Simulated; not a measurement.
Variants of one calculation on LiAgF4 (P1, 6 atoms in the cell)

```
CELL_PARAMETERS angstrom
      3.32847    -3.16038     0.00000
      3.32847     3.16038     0.00000
     -0.48744     0.00000     3.43838
ATOMIC_POSITIONS crystal
  Li 0.00134 0.99739 0.00210
  Ag 0.49356 0.50505 0.50047
  F  0.70766 0.70753 0.93875
  F  0.29219 0.29398 0.05724
  F  0.81432 0.19555 0.49572
  F  0.19093 0.80049 0.50572
```

Base run A: the program with HSE06, default PAW files made with PBE, self-consistent single point.

Its settings: basis.ecutwfc = 30.9 Ry; kpoints.mp_grid.grid = 3 3 5; hamiltonian.xc = hse06; hamiltonian.pseudopotentials = {kind: paw} (the program's default PAW files); scf.occupations.method = fixed.

The starting cell comes from a database of computed structures (which also holds hypothetical and non-ambient phases and stackings), without a prior relaxation at this level. Its atoms were displaced at random from the sites of space group no. 12. In the base run, forces exceed 1 eV/Å. The program's pressure includes its estimate of the finite-basis (Pulay) stress.

ΔF is the free energy per atom less that of run A. A dash stands where there is no value to compare (another energy zero or no entropy term, no result, no spin, no clean gap, or a mesh too coarse for one). Total energies depend on the potentials, the functional and any Hubbard or dispersion term, so they are compared only between runs that share all of them.

Runs:
- B: hamiltonian.xc: hse06 → pbesol [PBEsol]
- C: hamiltonian.xc: hse06 → pbe0 [PBE0]
- D: scf.convergence.dr2_threshold: default (1e-07 eV) → 1e-05 eV
- E: scf.mixing.algorithm: default (the program chose MSR1) → broyden; scf.mixing.beta: default → 0.3
- F: scf.mixing.algorithm: default (the program chose MSR1) → msr1
- G: scf.mixing.preconditioner: default (the program chose none) → kerker_dos

```csv
run,ΔF (meV/atom),pressure (GPa),largest force (eV/Å),gap on the mesh (eV)
A,0.00,0.80,1.771,2.935
B,–,1.44,1.779,1.001
C,–,0.69,1.773,3.711
D,0.00,0.80,1.771,2.935
E,0.00,0.80,1.771,2.935
F,0.00,0.80,1.771,2.935
G,0.00,0.80,1.771,2.935
```

Run C against A: The pressure goes from 0.80 to 0.69 GPa, the largest force moves little (1.771 to 1.773 eV/Å) and the gap on the mesh goes from 2.935 to 3.711 eV.

Run G against A: The free energy is nearly the same (within 1 meV/atom), the pressure stays at 0.80 GPa, the largest force stays at 1.771 eV/Å and the gap on the mesh stays at 2.935 eV.

Keys are those of the program.
